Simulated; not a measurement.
A user runs the unnamed code on SrZn2As2 (P-3m1, 5 atoms in the cell) and asks whether the run is sound. The aim is a self-consistent single point with DFT, r2SCAN, plane waves, default PAW files made with PBE.

Cell that was meant: a = 4.1977 Å, b = 4.1977 Å, c = 7.2622 Å, α = 90.00°, β = 90.00°, γ = 120.00°.

Part of the input:

Input for the unnamed code:
```yaml
    - { symbol: Zn, position: [0.666667, 0.333333, 0.370000] }
    - { symbol: As, position: [0.333333, 0.666667, 0.260000] }
    - { symbol: As, position: [0.666667, 0.333333, 0.740000] }
basis:
  ecutwfc: 30
kpoints:
  mp_grid: { grid: [8, 8, 4] }
hamiltonian:
```

Log, with long lists cut:

```
   [... lines left out ...]
PAW frozen core: As, regenerated for the run's functional
Initial density: superposition of atomic densities (neutral atoms: chi_scale 0, normalization atom), corrected by the library's trained network
Initial wavefunctions: pseudopotential atomic-orbital guess
Eigensolver: davidson
Functional: x = r2scan, c = r2scan; τ floored in thin density (d = 2e-4 eV/Å³)
SCF iter   1: F=—  HF=-18382.851492 eV  |F-HF|=—  |Δ(HF+E_count)|=         —  Δρ=1.82e0  dr2=3.60e3  dr2_τ=1.21e1  ethr=1.77e-3  ⟨swp⟩=1.0  Hψ=1422  notcnv=0
all-band conjugate gradients solve this SCF's bands
preconditioner: auto → LDOS
SCF iter   2: F=—  HF=-15233.610197 eV  |F-HF|=—  |Δ(HF+E_count)|=    3.15e3  S|Δr|=    0.00e0  Δρ=2.90e-1  dr2=2.87e2  dr2_τ=2.14e0  ethr=1.77e-3  ⟨swp⟩=1.1  Hψ=1619  notcnv=0
   [... lines left out ...]
SCF iter   8: F=—  HF=-15045.493910 eV  |F-HF|=—  |Δ(HF+E_count)|=   3.71e-5  S|Δr|=    0.00e0  Δρ=2.54e-5  dr2=2.20e-6  dr2_τ=1.51e-8  ethr=1.59e-7  ⟨swp⟩=2.1  Hψ=1763  notcnv=0
SCF iter   9: F=—  HF=-15045.493915 eV  |F-HF|=—  |Δ(HF+E_count)|=   5.82e-6  S|Δr|=    0.00e0  Δρ=3.58e-6  dr2=4.43e-8  dr2_τ=7.68e-11  ethr=1.56e-10  ⟨swp⟩=3.0  Hψ=4935  notcnv=0
SCF iter  10: F=-15045.493915 eV  HF=-15045.493915 eV  |F-HF|=2.62e-10  |Δ(HF+E_count)|=   1.51e-8  S|Δr|=    0.00e0  Δρ=3.44e-7  dr2=3.66e-10  dr2_τ=5.37e-13  ethr=6.92e-11  ⟨swp⟩=2.0  Hψ=3437  notcnv=0
SCF 1 converged in 10 iterations: F = -15045.493915 eV  dr2 = 3.66e-10
Stability not checked (fill_not_monotonic)
Free energy (F): -15045.493915 eV
Internal energy: -15045.467583 eV  (E = F + TS)
E sigma→0 (E₀):  -15045.485138 eV
Entropy (-TS):   -0.026332 eV (-5.266 meV/atom)
Fermi energy:    33.705726 eV
--- Forces (eV/Å), atoms counted from 1 ---
  atom   1  Sr    -0.00000000    -0.00000000     0.00000000
  atom   2  Zn     0.00000000    -0.00000000    25.76037503
  atom   3  Zn    -0.00000000     0.00000000   -25.76037503
   [... lines left out ...]
--- Stress (GPa, compression-positive) ---
    -2328.347971       0.000000      -0.000000
        0.000000   -2328.347971       0.000000
       -0.000000       0.000000   -2408.178025
  P = ⅓ Tr σ = -2354.9580 GPa (-23549.580 kbar)
  The stress holds no Pulay correction (an occupied level lies too near the plane-wave cutoff): it is that at fixed plane waves, as pw.x and ABINIT print it
```

Can these results be used? Check the input.

The run is not sound. The fault is this: a cutoff meant in Ry typed as a bare number, read as eV. A bare number is read in the key's own unit, and eV, Ry (13.6 eV) and Ha (27.2 eV) lie far apart, so the setting ends up far from the one that was meant. To fix it, convert the value to the unit that the key expects. The run converged in 10 iterations without an error; against the sound input the free energy rises by 979 eV/atom, the pressure goes from 0.09 to -2355 GPa, the largest force goes from 0.796 to 135.9 eV/Å and no clean gap remains on the mesh (levels overlap or are partly filled), against 0.93 eV before.

The sound input it was made from differs as follows (other fixes are possible):
```diff
-basis:
-  ecutwfc: 30
```

With that input, the run converged in 10 iterations: free energy E − TS (on the zero of these files) -19939.6244 eV; top of the valence band (on the code's own zero) 9.15 eV; gap on the k-point mesh 0.93 eV; pressure 0.09 GPa; largest force (vector length) 0.796 eV/Å (DFT, r2SCAN, plane waves, default PAW files made with PBE).

On the sound input: the starting cell was generated: these elements placed on a structure prototype, without a prior relaxation; it need not be a known phase or ordering of this composition. The unnamed code's pressure includes its estimate of the finite-basis (Pulay) stress.
